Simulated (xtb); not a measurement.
C3H8B3O3 (SMILES [CH2]B1OB(C)OB(C)O1), doublet, geometry from GFN2-xTB; GFN2-xTB (xtb).

Here is a job for xtb.
```
$ xtb mol.xyz --gfn 2 --uhf 1 --etemp 3000 --json

# file mol.xyz
17

C     -0.26100714     2.93394612     0.24581872
B     -0.12611304     1.42106687     0.11805873
O     -1.23641794     0.63278972    -0.08469007
B     -1.12369585    -0.72122454    -0.20164572
C     -2.41322364    -1.61752584    -0.44065658
O      0.11617926    -1.29313836    -0.11300950
B      1.23765692    -0.53490907     0.09028206
C      2.66462370    -1.22252707     0.20857732
O      1.10871613     0.81748278     0.20330104
H     -1.21108123     3.43410707     0.18319979
H      0.58713662     3.57583834     0.40503417
H     -2.88036857    -1.37089439    -1.39088603
H     -2.17521075    -2.67612610    -0.44619867
H     -3.15924620    -1.43755258     0.32885779
H      3.44509617    -0.59920385    -0.21720253
H      2.91814164    -1.37899353     1.25484862
H      2.68611502    -2.19227379    -0.27837725
```

It wrote (shortened):

```
   ID    Z sym.   atoms
    1    6 C      1, 5, 8
    2    5 B      2, 4, 7
    3    8 O      3, 6, 9
    4    1 H      10-17

           -------------------------------------------------
          |                Calculation Setup                |
           -------------------------------------------------

           -------------------------------------------------
          |                 G F N 2 - x T B                 |
           -------------------------------------------------

          ...................................................
          :                      SETUP                      :
          :.................................................:
          :  # basis functions                  44          :
          :  # atomic orbitals                  44          :
          :  # shells                           26          :
          :  # electrons                        47          :
          :  max. iterations                   250          :
          :  Hamiltonian                  GFN2-xTB          :
          :  restarted?                      false          :
          :  GBSA solvation                  false          :
          :  PC potential                    false          :
          :  electronic temp.         3000.0000000     K    :
          :  accuracy                    1.0000000          :
          :  -> integral cutoff          0.2500000E+02      :
          :  -> integral neglect         0.1000000E-07      :
          :  -> SCF convergence          0.1000000E-05 Eh   :
          :  -> wf. convergence          0.1000000E-03 e    :
          :  Broyden damping             0.4000000          :
          :  net charge                          0          :
          :  unpaired electrons                  1          :
          ...................................................

 iter      E             dE          RMSdq      gap      omega  full diag
   1    -26.3726416 -0.263726E+02  0.862E+00    5.94       0.0  T
   2    -26.7917643 -0.419123E+00  0.574E+00    2.89       1.0  T
   3    -26.8067011 -0.149368E-01  0.264E+00    5.02       1.0  T
   4    -26.8250077 -0.183066E-01  0.113E+00    3.25       1.0  T
   5    -26.8467897 -0.217820E-01  0.342E-01    4.09       1.0  T
   6    -26.8474141 -0.624404E-03  0.177E-01    4.36       1.0  T
   7    -26.8476061 -0.192034E-03  0.548E-02    4.22       1.0  T
   8    -26.8476606 -0.544983E-04  0.114E-02    4.25       2.1  T
   9    -26.8476616 -0.997479E-06  0.534E-03    4.26       4.5  T
  10    -26.8476618 -0.206919E-06  0.237E-03    4.25      10.2  T
  11    -26.8476619 -0.983408E-07  0.491E-04    4.25      49.4  T
  12    -26.8476619 -0.242914E-08  0.144E-04    4.25     169.0  T

   *** convergence criteria satisfied after 12 iterations ***

         :::::::::::::::::::::::::::::::::::::::::::::::::::::
         ::                     SUMMARY                     ::
         :::::::::::::::::::::::::::::::::::::::::::::::::::::
         :: total energy             -26.592386472039 Eh    ::
         :: gradient norm              0.011538453319 Eh/a0 ::
         :: HOMO-LUMO gap              4.251850124377 eV    ::
         ::.................................................::
         :: SCC energy               -26.847640679179 Eh    ::
         :: -> isotropic ES            0.141173072463 Eh    ::
         :: -> anisotropic ES          0.003757415876 Eh    ::
         :: -> anisotropic XC          0.004869795746 Eh    ::
         :: -> dispersion             -0.009687390010 Eh    ::
         :: repulsion energy           0.255254207140 Eh    ::
         :: add. restraining           0.000000000000 Eh    ::
         :: total charge               0.000000000000 e     ::
         :::::::::::::::::::::::::::::::::::::::::::::::::::::

           -------------------------------------------------
          |                Property Printout                |
           -------------------------------------------------

    * Orbital Energies and Occupations

         #    Occupation            Energy/Eh            Energy/eV
      -------------------------------------------------------------
         1        2.0000           -0.6839139             -18.6102
       ...           ...                  ...                  ...
        12        2.0000           -0.4880451             -13.2804
        13        2.0000           -0.4839930             -13.1701
        14        1.9999           -0.4704514             -12.8016
        15        1.9999           -0.4680770             -12.7370
        16        1.9999           -0.4633308             -12.6079
        17        1.9998           -0.4607663             -12.5381
        18        1.9998           -0.4600789             -12.5194
        19        1.9998           -0.4588614             -12.4863
        20        1.9998           -0.4576594             -12.4535
        21        1.9996           -0.4523229             -12.3083
        22        1.9770           -0.4135730             -11.2539
        23        1.9575           -0.4075326             -11.0895
        24        1.0666           -0.3528991              -9.6029 (HOMO)
        25        0.0003           -0.1966465              -5.3510 (LUMO)
        26        0.0000           -0.1710412              -4.6543
        27                         -0.0801640              -2.1814
        28                          0.0969192               2.6373
        29                          0.1354309               3.6853
        30                          0.1355653               3.6889
        31                          0.1939857               5.2786
        32                          0.1963163               5.3420
        33                          0.2175684               5.9203
        34                          0.2203004               5.9947
        35                          0.2276125               6.1937
       ...                                ...                  ...
        44                          0.6638146              18.0633
      -------------------------------------------------------------
                  HL-Gap            0.1562526 Eh            4.2519 eV
             Fermi-level           -0.3264986 Eh           -8.8845 eV

     #   Z          covCN         q      C6AA      α(0)
     1   6 C        2.756    -0.166    32.301     9.307
     2   5 B        2.563     0.423    16.251     6.898
     3   8 O        1.574    -0.391    20.730     6.144
     4   5 B        2.557     0.444    16.053     6.867
     5   6 C        3.673    -0.203    24.790     7.136
     6   8 O        1.574    -0.394    20.784     6.152
     7   5 B        2.557     0.444    16.052     6.867
     8   6 C        3.673    -0.203    24.789     7.136
     9   8 O        1.574    -0.391    20.724     6.143
    10   1 H        0.926     0.060     2.194     2.316
    11   1 H        0.926     0.060     2.194     2.316
    12   1 H        0.925     0.055     2.260     2.351
    13   1 H        0.925     0.049     2.328     2.386
    14   1 H        0.925     0.054     2.270     2.356
    15   1 H        0.925     0.052     2.297     2.370
    16   1 H        0.925     0.056     2.247     2.344
    17   1 H        0.925     0.050     2.314     2.379

 Mol. C6AA /au·bohr⁶  :       2824.116741
 Mol. C8AA /au·bohr⁸  :      68721.576329
 Mol. α(0) /au        :         81.466436

Wiberg/Mayer (AO) data.
largest (>0.10) Wiberg bond orders for each atom

 ---------------------------------------------------------------------------
     #   Z sym  total        # sym  WBO       # sym  WBO       # sym  WBO
 ---------------------------------------------------------------------------
     1   6 C    3.254 --     2 B    1.173    11 H    0.986    10 H    0.986
     2   5 B    3.376 --     1 C    1.173     3 O    1.067     9 O    1.065
     3   8 O    2.348 --     4 B    1.135     2 B    1.067
     4   5 B    3.334 --     3 O    1.135     6 O    1.105     5 C    0.985
     5   6 C    3.964 --    13 H    0.987     4 B    0.985    14 H    0.972
                            12 H    0.969
     6   8 O    2.347 --     4 B    1.105     7 B    1.103
     7   5 B    3.334 --     9 O    1.136     6 O    1.103     8 C    0.985
     8   6 C    3.964 --     7 B    0.985    17 H    0.984    15 H    0.980
                            16 H    0.964
     9   8 O    2.348 --     7 B    1.136     2 B    1.065
    10   1 H    0.995 --     1 C    0.986
    11   1 H    0.995 --     1 C    0.986
    12   1 H    0.996 --     5 C    0.969
    13   1 H    0.997 --     5 C    0.987
    14   1 H    0.996 --     5 C    0.972
    15   1 H    0.996 --     8 C    0.980
    16   1 H    0.996 --     8 C    0.964
    17   1 H    0.996 --     8 C    0.984
 ---------------------------------------------------------------------------

Topologies differ in total number of bonds
Writing topology from bond orders to xtbtopo.mol

molecular dipole:
                 x           y           z       tot (Debye)
 q only:       -0.003      -0.012       0.009
   full:       -0.008      -0.022       0.017       0.072
molecular quadrupole (traceless):
                xx          xy          yy          xz          yz          zz
 q only:        0.322      -0.041       0.145       0.228       0.019      -0.467
  q+dip:       -0.223      -0.083      -0.273       0.184      -0.156       0.496
   full:       -1.284      -0.014      -1.603      -0.238      -0.505       2.887

           -------------------------------------------------
          | TOTAL ENERGY              -26.592386472039 Eh   |
          | GRADIENT NORM               0.011538453319 Eh/α |
          | HOMO-LUMO GAP               4.251850124377 eV   |
           -------------------------------------------------

normal termination of xtb
```
